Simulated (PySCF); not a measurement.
Gas-phase reaction: 4 ethylsilane ⇌ 2 Si2H6 + C3H5 (allyl) + 5 CH3

Method: PySCF energies plus ideal-gas RRHO corrections (1 bar). S°(298 K) at PBE0/def2-TZVP differs from the NASA 1993 table for C3H5 (allyl) (-17 J/mol/K); whether the harmonic model or the table's entry is off was not settled. † marks an energy on the PBE0/def2-TZVP geometry and frequencies; other levels use their own. MP2 freezes the core. Open shells (unrestricted): C3H5 (allyl) (multiplicity 2), CH3 (multiplicity 2); the rest are closed-shell singlets. MP2 isn't extrapolated to the basis-set limit; its ΔH°(298 K) is 1251.5 kJ in def2-SVP and 1265.7 kJ in def2-TZVPP. The harmonic model lacks anharmonicity and excited electronic states, which grow with temperature; levels with a mode under 35 cm⁻¹ are left out. Internal rotation in ethylsilane, Si2H6 is treated as a harmonic vibration of one conformer, which makes the entropy rough. Warning, spin contamination: C3H5 (allyl) (MP2/def2-TZVPP†).

```tsv
level	ΔE electronic, kJ	ΔH°(298 K), kJ	ΔS°(298 K), J/K	ΔG°(800 K), kJ
BLYP/def2-TZVP†	1136	1043	586	561
MP2/def2-TZVPP†	1359	1266	586	784
PBE/def2-TZVP†	1241	1148	586	666
PBE0/def2-QZVP†	1240	1148	586	666
PBE0/def2-TZVP	1242	1149	586	667
r2SCAN/def2-TZVP†	1168	1075	586	593
LDA/def2-TZVP†	1518	1425	586	943
ωB97M-V/def2-TZVP†	1309	1216	586	734
```
ΔH° is lowest at BLYP/def2-TZVP† and highest at LDA/def2-TZVP†. No reference value is set beside these.
